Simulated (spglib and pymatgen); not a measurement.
## Ti₃VSn₂(PO₄)₆ in R3

Space group R3, hexagonal axes (No. 146); a = b = 8.6193 Å, c = 23.0773 Å, α = β = 90.00°, γ = 120.00°

```json
[
 {"atom": "Ti", "site": "3a", "symmetry": "3.", "x": "0.0000", "y": "0.0000", "z": "0.6469"},
 {"atom": "Ti", "site": "3a", "symmetry": "3.", "x": "0.0000", "y": "0.0000", "z": "0.8548"},
 {"atom": "Ti", "site": "3a", "symmetry": "3.", "x": "0.0000", "y": "0.0000", "z": "0.3447"},
 {"atom": "V", "site": "3a", "symmetry": "3.", "x": "0.0000", "y": "0.0000", "z": "0.1500"},
 {"atom": "Sn", "site": "3a", "symmetry": "3.", "x": "0.0000", "y": "0.0000", "z": "0.0146"},
 {"atom": "Sn", "site": "3a", "symmetry": "3.", "x": "0.0000", "y": "0.0000", "z": "0.4864"},
 {"atom": "P", "site": "9b", "symmetry": "1", "x": "0.0016", "y": "0.2921", "z": "0.2490"},
 {"atom": "P", "site": "9b", "symmetry": "1", "x": "0.6605", "y": "0.0473", "z": "0.0834"},
 {"atom": "O", "site": "9b", "symmetry": "1", "x": "0.2014", "y": "0.0314", "z": "0.3041"},
 {"atom": "O", "site": "9b", "symmetry": "1", "x": "0.4725", "y": "0.1735", "z": "0.2406"},
 {"atom": "O", "site": "9b", "symmetry": "1", "x": "0.0528", "y": "0.2259", "z": "0.1960"},
 {"atom": "O", "site": "9b", "symmetry": "1", "x": "0.1833", "y": "0.0030", "z": "0.5971"},
 {"atom": "O", "site": "9b", "symmetry": "1", "x": "0.6409", "y": "0.1334", "z": "0.1392"},
 {"atom": "O", "site": "9b", "symmetry": "1", "x": "0.1990", "y": "0.1686", "z": "0.0855"},
 {"atom": "O", "site": "9b", "symmetry": "1", "x": "0.1573", "y": "0.1884", "z": "0.4117"},
 {"atom": "O", "site": "9b", "symmetry": "1", "x": "0.4809", "y": "0.3312", "z": "0.0283"}
]
```

Task: Which tensor components does the point group allow?

Result: 
```
Property                                                                                                             Result
------------------------  -------------------------------------------------------------------------------------------------
Point group                                                                                                               3
Centre of inversion                                                                                                      no
Chiral (Sohncke) group                                                                                                  yes
Spontaneous polarisation                                                                              allowed, components z
Dielectric tensor                                                                     2 independent; non-zero ε11, ε22, ε33
Piezoelectric tensor                6 independent; non-zero d11, d12, d14, d15, d16, d21, d22, d24, d25, d26, d31, d32, d33
Elastic tensor            7 independent; non-zero C11, C12, C13, C14, C15, C22, C23, C24, C25, C33, C44, C46, C55, C56, C66
```

(Cartesian frame: a along x, b in the xy plane; Voigt indices.)

Structure: Materials Project mp-766224, relaxed with DFT. (spglib and pymatgen; tolerance 0.01 Å.)
